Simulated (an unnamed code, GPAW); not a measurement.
## BaHfP2 (model structure): optical spectrum from first principles

Aim: the dielectric function of BaHfP2 (model structure), and the optical constants that follow from it. The structure is a model built here, which may or may not match a known phase. It was built so: All N replaced by P and Sr replaced by Ba in the R-3m structure of SrHfN2. The cell is first relaxed with the unnamed code.

Calculated with GPAW 26.7.0; DFT, PBE, plane-wave PAW (GPAW data sets), scalar-relativistic, RPA, optical limit.

Report form: the programs' logs are mostly left out.

## Step 1: Set-up

The structure is trigonal, space group R-3m (No. 166). Conventional cell: a = 3.900 Å, b = 3.900 Å, c = 20.639 Å, α = 90.00°, β = 90.00°, γ = 120.00°. Nearest to Hf lie 6 P at 2.63 Å. Nearest to Ba lie 6 P at 3.06 Å. P has 3 Hf at 2.63 Å and 3 Ba at 3.06 Å nearest. All N replaced by P and Sr replaced by Ba in the R-3m structure of SrHfN2. Farther neighbours are not listed.

## Step 2: Relaxation

Spectra hang on bond lengths, so the cell is first brought to its minimum.

This step: DFT, PBE, plane-wave PAW, default files, scalar-relativistic, relaxation (unnamed code).

Contents of input.yaml:

```yaml
crystal:
  lattice:
    - [1.9497858913, 1.1257094092, 6.87973097]
    - [-1.9497858913, 1.1257094092, 6.87973097]
    - [0.0, -2.2514188185, 6.87973097]
  atoms:
    - { symbol: Hf, position: [0.5, 0.5, 0.5] }
    - { symbol: Ba, position: [0.0, 0.0, 0.0] }
    - { symbol: P, position: [0.767368, 0.767368, 0.767368] }
    - { symbol: P, position: [0.232632, 0.232632, 0.232632] }
kpoints:
  mp_grid: { grid: [7, 7, 7] }
scf:
  occupations: { method: fermi_dirac, width: 0.05 }
hamiltonian:
  xc: pbe
output:
  forces: true
  stress: true
relax:
  f_tol: 0.02
  max_steps: 50
  cell: {}
```

The run is started by

```sh
dft run input.yaml --threads 1 --pin off --max-ram 4096MiB --backend cpu --events-out ev --progress --plain --runs-dir out
```

It took 32 s on 1 thread of Arm Neoverse V2, shared host; peak memory 0.44 GiB.

Step by step:

```csv
step,energy less that of the first step (eV),largest force component (eV/Å),pressure (GPa),volume (Å³)
1,0.0000,0.0354,7.27,90.60
2,-0.1761,0.0697,-0.87,99.31
3,-0.1797,0.0196,-0.09,98.25
4,-0.1798,0.0128,0.02,98.17
5,-0.1798,0.0001,0.00,98.17
6*,-0.1811,0.0004,0.02,98.17
```

Relaxation steps marked * repeat the geometry before them on a plane-wave basis chosen anew for their cell, so energy and pressure can jump there.

The run keeps the 12 symmetry operations that it works with, so distortions that break them were not tested.

```csv
"conventional cell, symmetrised",before,after,change
a (Å),3.900,3.965,+1.7 %
b (Å),3.900,3.965,+1.7 %
c (Å),20.639,21.629,+4.8 %
volume (Å³/atom),22.65,24.54,+8.4 %
```

The atoms that moved most (Å, as changes of fractional coordinates times the final cell):

```csv
atom,dx,dy,dz,length
P4,0.000,0.000,-0.018,0.018
P3,0.000,0.000,0.018,0.018
```

Final coordinates:

```
Hf Ba P
1.0
     1.98261    1.14466    7.20964
    -1.98261    1.14466    7.20964
     0.00000   -2.28932    7.20964
Hf Ba P
1 1 2
Direct
  0.50000 0.50000 0.50000
  0.00000 0.00000 0.00000
  0.76819 0.76819 0.76819
  0.23181 0.23181 0.23181
```

The relaxation ends with a largest force component of 3.6e-4 eV/Å and a pressure of 0.02 GPa.

## Step 3: Ground state

First the ground state: is it a metal or has it a gap?

This step: DFT, PBE, plane-wave PAW (GPAW data sets), scalar-relativistic, ground state (GPAW 26.7.0).

Contents of gs.py:

```python
from ase import Atoms
from ase.dft.bandgap import bandgap
from gpaw import GPAW, PW, FermiDirac

atoms = Atoms(['Hf', 'Ba', 'P', 'P'],
              cell=[[1.982611029273, 1.144661011432, 7.209644667503],
                    [-1.982611029273, 1.144661011432, 7.209644667503],
                    [0.000000000000, -2.289322022915, 7.209644667495]],
              scaled_positions=[[0.500000000000, 0.500000000000, 0.500000000000],
                                [0.000000000000, 0.000000000000, 0.000000000000],
                                [0.768192299000, 0.768192299000, 0.768192299000],
                                [0.231807701000, 0.231807701000, 0.231807701000]],
              pbc=[True, True, True])
atoms.calc = GPAW(mode=PW(500), xc='PBE', kpts={'size': (7, 7, 7), 'gamma': True},
                  occupations=FermiDirac(0.05), maxiter=150, txt='gs.txt')
print('energy (eV)', atoms.get_potential_energy())
print('Fermi level (eV)', atoms.calc.get_fermi_level())
print('valence electrons', atoms.calc.get_number_of_electrons())
print('gap (eV)', bandgap(atoms.calc, output=None)[0])
print('direct gap (eV)', bandgap(atoms.calc, direct=True, output=None)[0])
atoms.calc.write('gs.gpw')
```

The run is started by

```sh
OMP_NUM_THREADS=1 python gs.py
```

This step gave:

| Property | Result |
| --- | --- |
| energy | -24.59 eV |
| Fermi energy | 7.685 eV |
| electrons | 32 |

There are states at the Fermi level within the smearing, so the occupations stay smeared and the carriers get a Drude term.

## Step 4: Bands for the response

At the fixed density, many empty bands are solved on the mesh of the response, since the spectrum sums over them.

This step: DFT, PBE, plane-wave PAW (GPAW data sets), scalar-relativistic, bands at fixed density (GPAW 26.7.0).

Contents of nscf.py:

```python
from ase.dft.bandgap import bandgap
from gpaw import GPAW, FermiDirac

calc = GPAW('gs.gpw').fixed_density(kpts={'size': (9, 9, 9), 'gamma': True}, nbands=69, convergence={'bands': 63},
                                    occupations=FermiDirac(0.05), txt='nscf.txt')
print('gap (eV)', bandgap(calc, output=None)[0])
print('direct gap (eV)', bandgap(calc, direct=True, output=None)[0])
print('top band over the Fermi level (eV)', min(calc.get_eigenvalues(kpt=k)[62] for k in range(len(calc.get_ibz_k_points()))) - calc.get_fermi_level())
calc.write('full.gpw', mode='all')
```

The run is started by

```sh
OMP_NUM_THREADS=1 python nscf.py
```

## Step 5: Dielectric function, RPA

Local fields let the induced charge screen the field inside the cell, which as a rule lowers ε, most along directions where the density is uneven.

This step: DFT, PBE, plane-wave PAW (GPAW data sets), scalar-relativistic, RPA, optical limit (GPAW 26.7.0).

Contents of df.py:

```python
from gpaw.response.df import DielectricFunction

df = DielectricFunction('full.gpw', frequencies={'type': 'nonlinear', 'domega0': 0.03, 'omega2': 8},
                        ecut=60,
                        eta=0.1,
                        nbands=63,
                        rate=0.1,
                        txt='df.txt')
for direction in ['x', 'z']:
    df.get_dielectric_function(xc='RPA', direction=direction, filename=f'df_{direction}.csv')
```

The run is started by

```sh
OMP_NUM_THREADS=1 python df.py
```

Sum at mesh points, not converged in k. The Im ε by photon energy; read off at these points:

```csv
photon energy (eV),E ∥ x,E ∥ z
0.50,10.2,14.8
1.00,21.3,14.2
1.08,21.9,16.0
1.50,18.1,6.64
2.00,12.0,4.99
2.50,6.35,4.73
3.00,8.22,5.50
3.50,8.74,5.93
4.00,8.55,6.04
4.16,9.25,6.31
4.50,7.95,6.39
5.00,8.22,7.13
5.50,8.32,8.87
6.00,5.71,8.03
6.50,5.24,8.98
6.82,5.18,9.14
7.00,4.64,8.71
7.50,3.88,5.73
8.00,3.66,3.75
8.50,2.59,2.72
9.00,2.09,2.05
9.50,1.72,1.47
10.00,1.38,1.45
10.50,1.26,1.13
11.00,1.29,0.986
11.50,1.22,1.15
12.00,1.21,1.20
12.50,1.24,1.39
13.00,1.13,1.28
13.50,1.11,1.56
14.00,0.982,1.45
14.50,1.07,1.32
15.00,0.950,1.21
15.50,0.961,1.15
16.00,0.909,0.976
16.50,0.875,0.814
17.00,0.833,0.769
17.50,0.773,0.580
18.00,0.719,0.548
18.50,0.660,0.557
19.00,0.726,0.467
19.50,0.612,0.401
20.00,0.507,0.342
20.50,0.494,0.337
21.00,0.521,0.289
21.50,0.509,0.287
```

Values under 1 per cm are given as 1; sum at mesh points, not converged in k. The absorption coefficient by photon energy:

```csv
photon energy (eV),E ∥ x (1/cm),E ∥ z (1/cm)
0.492,67694,1.6e5
1.010,2.4e5,2.0e5
1.486,3.7e5,2.3e5
1.985,4.9e5,2.1e5
2.508,3.2e5,2.3e5
3.018,4.7e5,3.2e5
3.510,6.0e5,3.9e5
3.980,6.7e5,5.0e5
4.516,8.2e5,5.8e5
4.981,1.0e6,7.3e5
5.515,1.2e6,1.0e6
6.021,1.1e6,1.1e6
6.494,1.2e6,1.3e6
6.985,1.2e6,1.7e6
7.496,1.4e6,1.7e6
8.026,1.3e6,1.6e6
8.516,1.4e6,1.6e6
9.023,1.3e6,1.4e6
9.483,1.2e6,1.2e6
10.026,1.1e6,1.2e6
10.519,9.8e5,1.1e6
11.029,9.8e5,9.2e5
11.479,9.6e5,8.8e5
12.023,9.7e5,8.9e5
12.504,9.9e5,9.6e5
13.000,9.8e5,9.8e5
13.512,9.7e5,1.1e6
14.040,9.3e5,1.3e6
14.493,1.0e6,1.3e6
14.960,9.4e5,1.2e6
15.536,9.7e5,1.2e6
16.031,9.8e5,1.3e6
16.541,9.8e5,1.2e6
16.959,9.6e5,1.2e6
17.496,9.5e5,1.0e6
18.049,9.3e5,8.8e5
18.504,8.8e5,9.4e5
18.969,9.5e5,7.9e5
19.447,8.8e5,7.7e5
20.061,7.7e5,6.0e5
20.438,7.3e5,6.2e5
20.953,7.4e5,5.1e5
21.482,8.2e5,4.9e5
```

Sum at mesh points, not converged in k. Table of Im ε, E ∥ x by photon energy; read off at these points:

```csv
photon energy (eV),without local fields,with local fields
0.50,10.6,10.2
1.00,23.0,21.3
1.50,19.2,18.1
2.00,12.4,12.0
2.50,6.72,6.35
3.00,8.89,8.22
3.50,9.74,8.74
4.00,9.83,8.55
4.11,10.6,9.24
4.50,8.80,7.95
5.00,8.86,8.22
5.50,8.41,8.32
6.00,5.70,5.71
6.50,5.48,5.24
7.00,4.79,4.64
7.50,3.93,3.88
8.00,3.90,3.66
8.50,2.66,2.59
9.00,2.26,2.09
9.50,1.95,1.72
10.00,1.77,1.38
10.50,1.67,1.26
11.00,1.65,1.29
11.50,1.53,1.22
12.00,1.41,1.21
12.50,1.34,1.24
13.00,1.43,1.13
13.50,1.43,1.11
14.00,1.22,0.982
14.50,1.26,1.07
15.00,1.37,0.950
15.50,1.42,0.961
16.00,1.17,0.909
16.50,1.11,0.875
17.00,1.14,0.833
17.50,1.15,0.773
18.00,1.02,0.719
18.50,0.816,0.660
19.00,0.653,0.726
19.50,0.542,0.612
20.00,0.478,0.507
20.50,0.495,0.494
21.00,0.472,0.521
21.50,0.322,0.509
```

The loss function −Im 1/ε at q → 0 has structure finer than the step of the table below, so its rows give means over 1 eV, whole bins alone (the curve runs from 0.305 to 21.9 eV). Peaks (eV: height): E ∥ x 20.1: 1.58; E ∥ z 11.1: 0.994, 19.6: 2.23.

Sum at mesh points, not converged in k. Table of loss function −Im 1/ε at q → 0 by energy loss; means over each step:

```csv
energy loss (eV),E ∥ x,E ∥ z
1,0.0343,0.0758
2,0.0894,0.108
3,0.0902,0.0846
4,0.105,0.0932
5,0.120,0.0980
6,0.161,0.113
7,0.191,0.114
8,0.236,0.154
9,0.343,0.252
10,0.566,0.486
11,0.758,0.844
12,0.824,0.823
13,0.874,0.699
14,0.941,0.678
15,0.999,0.832
16,1.04,0.983
17,1.13,1.37
18,1.26,1.77
19,1.29,2.00
20,1.45,2.03
21,1.25,1.57
```

The reflectivity at normal incidence has structure finer than the step of the table below, so its rows give means over 0.5 eV, whole bins alone (the curve runs from 0.305 to 21.9 eV). Peaks (eV: height): E ∥ x 1.04: 50.6, 5.61: 43.1, 7.50: 43.0, 8.64: 45.1; E ∥ z 1.08: 45.2, 7.91: 53.6, 15.93: 23.5.

Sum at mesh points, not converged in k. Reflectivity at normal incidence against photon energy; means over each step:

```csv
photon energy (eV),E ∥ x (%),E ∥ z (%)
1.0,48.2,39.4
1.5,46.0,34.6
2.0,42.0,25.1
2.5,29.4,24.8
3.0,32.6,26.0
3.5,34.1,27.6
4.0,34.4,28.2
4.5,34.8,29.0
5.0,37.0,30.6
5.5,40.6,34.5
6.0,38.1,34.5
6.5,36.7,38.5
7.0,38.0,45.6
7.5,40.6,49.9
8.0,38.1,52.1
8.5,44.6,52.5
9.0,39.4,50.5
9.5,37.9,45.7
10.0,32.5,38.3
10.5,26.6,34.4
11.0,22.1,25.7
11.5,19.8,17.5
12.0,18.1,14.6
12.5,16.6,13.5
13.0,16.4,14.2
13.5,15.1,15.1
14.0,14.2,19.5
14.5,13.7,19.4
15.0,12.6,20.0
15.5,11.9,19.5
16.0,12.4,23.1
16.5,12.0,22.1
17.0,11.7,21.9
17.5,11.6,21.2
18.0,11.0,16.0
18.5,9.89,16.3
19.0,9.95,14.7
19.5,10.3,14.2
20.0,9.76,11.4
20.5,7.21,9.76
21.0,6.51,7.71
21.5,7.87,6.36
```

Optical constants at common wavelengths, from n + ik = √ε:

```csv
wavelength (nm),n x,k x,R (%) x,1/α x,n z,k z,R (%) z,1/α z
1550,4.66,1.427,45.3,86 nm,2.86,1.277,30.8,97 nm
1064,3.99,2.486,48.7,34 nm,3.04,2.239,43.0,38 nm
633,2.63,2.447,45.1,21 nm,2.31,1.090,23.9,46 nm
450,2.77,1.420,31.8,25 nm,2.56,0.940,24.5,38 nm
405,2.66,1.517,32.2,21 nm,2.63,1.024,26.0,31 nm
365,2.59,1.692,34.2,17 nm,2.63,1.071,26.6,27 nm
248,2.05,2.002,38.4,9.9 nm,2.49,1.435,30.0,14 nm
```

In reflection the computed colour is faintly pink-red: x = 0.332, y = 0.329, luminous reflectivity 30 %.

## Step 6: Outcome

In words: At this level (PBE, RPA) BaHfP2 is a metal. The mesh is too coarse to trust the carriers' weight, the reflectivity or the colour to better than tens of per cent. The cell grew by 8.4 % in volume. In reflection the computed colour is faintly pink-red: x = 0.332, y = 0.329, luminous reflectivity 30 %. The carriers' damping of 0.1 eV is typed, not computed; it shapes the response at the lowest energies. Spin-orbit coupling is left out although heavy atoms are present. In this version of GPAW the matrix elements of the optical limit are incomplete, which can lower ε − 1 by up to a tenth where first-row anions or d states rule, and shift it by more in d metals. GPAW's carrier term has the form −ωp²/(ω + i·rate)², which damps like twice the rate and fails at low energy, so the curves leave the lowest energies out. The sum runs over mesh points 0.21 Å⁻¹ apart with no interpolation, so peaks are partly noise of the mesh, and the Drude plasma energy, a sum over the Fermi surface, isn't converged.

[Machine, clock and banner lines and Python warnings are left out of the logs.]

[Logs are printed without paths, hosts, clocks, repeated set-up lines and the standing remarks that a program may print on its own settings, such as how far it seeks lower states.]

[Hosts, paths, dates, database ids (printed as entryN), source tags and the programs' standing remarks are cut or masked in the printed files.]
